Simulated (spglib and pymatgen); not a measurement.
Space group P4/mmm (No. 123); a = b = 3.189 Å, c = 3.310 Å, α = β = γ = 90.00°

```json
[
 {"atom": "Mn", "site": "1d", "symmetry": "4/mmm", "x": "0.5000", "y": "0.5000", "z": "0.5000"},
 {"atom": "Au", "site": "1a", "symmetry": "4/mmm", "x": "0.0000", "y": "0.0000", "z": "0.0000"}
]
```

In a 2×2×2 supercell of the conventional cell, repeated periodically, the Au atom at (0.0000, 0.0000, 0.0000) of the first cell is replaced by Sc; no atom relaxes.

Question: Which space group has the crystal after this change?

Answer: Tetragonal, point group 4/mmm (order 16, from 16), Pearson symbol tP16. Geometry alone; nothing is said of energy. Sites in one of the equivalent settings:

Space group P4/mmm (No. 123); a = b = 6.377 Å, c = 6.620 Å, α = β = γ = 90.00°

| atom | site | symmetry | x | y | z |
|---|---|---|---|---|---|
| Mn | 8r | ..m | 0.2500 | 0.2500 | 0.2500 |
| Sc | 1a | 4/mmm | 0.0000 | 0.0000 | 0.0000 |
| Au | 1b | 4/mmm | 0.0000 | 0.0000 | 0.5000 |
| Au | 2f | mmm. | 0.0000 | 0.5000 | 0.0000 |
| Au | 2e | mmm. | 0.0000 | 0.5000 | 0.5000 |
| Au | 1c | 4/mmm | 0.5000 | 0.5000 | 0.0000 |
| Au | 1d | 4/mmm | 0.5000 | 0.5000 | 0.5000 |

The structure is the DFT-relaxed one (GGA, GGA+U or r2SCAN) of Materials Project entry mp-12675. Worked out with spglib and pymatgen to 0.01 Å.
